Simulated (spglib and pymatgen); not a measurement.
**Cs2DyCl5: a form to analyse**

Input:

```cif
data_Cl20Cs8Dy4
_chemical_formula_sum 'Cs8 Dy4 Cl20'
_space_group_name_H-M_alt 'P 1'
_space_group_IT_number 1
_cell_length_a 9.56008
_cell_length_b 7.48893
_cell_length_c 15.32183
_cell_angle_alpha 90.000
_cell_angle_beta 90.000
_cell_angle_gamma 90.000
loop_
_space_group_symop_operation_xyz
  'x, y, z'
loop_
_atom_site_label
_atom_site_type_symbol
_atom_site_fract_x
_atom_site_fract_y
_atom_site_fract_z
_atom_site_occupancy
Cs1 Cs 0.97382 0.25000 0.78902 1
Cs2 Cs 0.02618 0.75000 0.21098 1
Cs3 Cs 0.52618 0.75000 0.28902 1
Cs4 Cs 0.47382 0.25000 0.71098 1
Cs5 Cs 0.83399 0.75000 0.58389 1
Cs6 Cs 0.16601 0.25000 0.41611 1
Cs7 Cs 0.66601 0.25000 0.08389 1
Cs8 Cs 0.33399 0.75000 0.91611 1
Dy1 Dy 0.82033 0.75000 0.93412 1
Dy2 Dy 0.17967 0.25000 0.06588 1
Dy3 Dy 0.67967 0.25000 0.43412 1
Dy4 Dy 0.32033 0.75000 0.56588 1
Cl1 Cl 0.00000 0.00000 0.00000 1
Cl2 Cl 0.50000 0.00000 0.50000 1
Cl3 Cl 0.50000 0.50000 0.50000 1
Cl4 Cl 0.00000 0.50000 0.00000 1
Cl5 Cl 0.66377 0.49440 0.88090 1
Cl6 Cl 0.33623 0.50560 0.11910 1
Cl7 Cl 0.83623 0.50560 0.38090 1
Cl8 Cl 0.16377 0.49440 0.61910 1
Cl9 Cl 0.16377 0.00560 0.61910 1
Cl10 Cl 0.83623 0.99440 0.38090 1
Cl11 Cl 0.33623 0.99440 0.11910 1
Cl12 Cl 0.66377 0.00560 0.88090 1
Cl13 Cl 0.79041 0.25000 0.59189 1
Cl14 Cl 0.20959 0.75000 0.40811 1
Cl15 Cl 0.70959 0.75000 0.09189 1
Cl16 Cl 0.29041 0.25000 0.90811 1
Cl17 Cl 0.98184 0.75000 0.79831 1
Cl18 Cl 0.01816 0.25000 0.20169 1
Cl19 Cl 0.51816 0.25000 0.29831 1
Cl20 Cl 0.48184 0.75000 0.70169 1
```

Problem. Find the space group, the conventional cell and the occupied Wyckoff positions.

Solution. Orthorhombic, point group mmm, Pearson symbol oP32; the primitive cell holds 32 atoms. Sites, in one of the equivalent choices of origin:

Space group Pnma (No. 62); a = 9.5601 Å, b = 7.4889 Å, c = 15.3218 Å, α = β = γ = 90.00°

```tsv
atom	site	symmetry	x	y	z
Cs	4c	.m.	0.0262	0.7500	0.2110
Cs	4c	.m.	0.1660	0.2500	0.4161
Dy	4c	.m.	0.1797	0.2500	0.0659
Cl	4a	-1	0.0000	0.0000	0.0000
Cl	8d	1	0.1638	0.0056	0.6191
Cl	4c	.m.	0.2096	0.7500	0.4081
Cl	4c	.m.	0.0182	0.2500	0.2017
```

Structure: Materials Project mp-540695, relaxed with DFT. Worked out with spglib and pymatgen to 0.01 Å.
